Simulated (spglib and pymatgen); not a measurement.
```cif
data_C2Al2NbTi3
_chemical_formula_sum 'Ti3 Al2 Nb1 C2'
_space_group_name_H-M_alt 'P3m1'
_space_group_IT_number 156
_space_group_name_Hall 'P 3 -2"'
_cell_length_a 3.06789
_cell_length_b 3.06789
_cell_length_c 13.86128
_cell_angle_alpha 90.000
_cell_angle_beta 90.000
_cell_angle_gamma 120.000
loop_
_atom_site_label
_atom_site_type_symbol
_atom_site_symmetry_multiplicity
_atom_site_Wyckoff_symbol
_atom_site_fract_x
_atom_site_fract_y
_atom_site_fract_z
_atom_site_occupancy
Ti1 Ti 1 c 0.66667 0.33333 0.58628 1
Ti2 Ti 1 c 0.66667 0.33333 0.91646 1
Ti3 Ti 1 a 0.00000 0.00000 0.08311 1
Al1 Al 1 a 0.00000 0.00000 0.75153 1
Al2 Al 1 c 0.66667 0.33333 0.24692 1
Nb1 Nb 1 a 0.00000 0.00000 0.41113 1
C1 C 1 b 0.33333 0.66667 0.50486 1
C2 C 1 b 0.33333 0.66667 0.99972 1
```

Problem. Which lines does a powder of this crystal give with Co Kα radiation (λ = 1.79026 Å)?

Solution. Simulated powder pattern, Co Kα, λ = 1.79026 Å (kinematic, ideal powder, no thermal factors, no anomalous dispersion; the 30 strongest lines at most, above 1 %, up to 2θ = 90°):

```tsv
2θ (°)	d (Å)	I/Imax (%)	hkl
7.41	13.861	35	(0001)
14.84	6.931	38	(0002)
22.34	4.620	3.6	(0003)
29.94	3.465	3.5	(0004)
37.68	2.772	1.4	(0005)
39.38	2.657	21	(1 0 -1 0)
40.12	2.609	12	(1 0 -1 1)+(0 1 -1 1)
42.30	2.481	4.9	(0 1 -1 2)+(1 0 -1 2)
45.59	2.310	19	(0006)
45.74	2.303	100	(0 1 -1 3)+(1 0 -1 3)
50.24	2.108	6.2	(0 1 -1 4)+(1 0 -1 4)
55.63	1.918	3.5	(0 1 -1 5)+(1 0 -1 5)
61.79	1.743	18	(1 0 -1 6)+(0 1 -1 6)
68.64	1.588	3.1	(1 0 -1 7)+(0 1 -1 7)
71.40	1.534	19	(1 1 -2 0)
73.41	1.498	2.7	(1 1 -2 2)
76.16	1.451	1.6	(1 0 -1 8)+(0 1 -1 8)
79.31	1.403	1.5	(1 1 -2 4)
84.41	1.332	16	(0 1 -1 9)+(1 0 -1 9)
84.73	1.328	2.4	(2 0 -2 0)
85.21	1.322	1.4	(0 2 -2 1)+(2 0 -2 1)
88.93	1.278	17	(1 1 -2 6)
89.03	1.277	15	(2 0 -2 3)+(0 2 -2 3)
```

The structure is the DFT-relaxed one (GGA, GGA+U or r2SCAN) of Materials Project entry mp-1217102. Worked out with spglib and pymatgen to 0.01 Å.
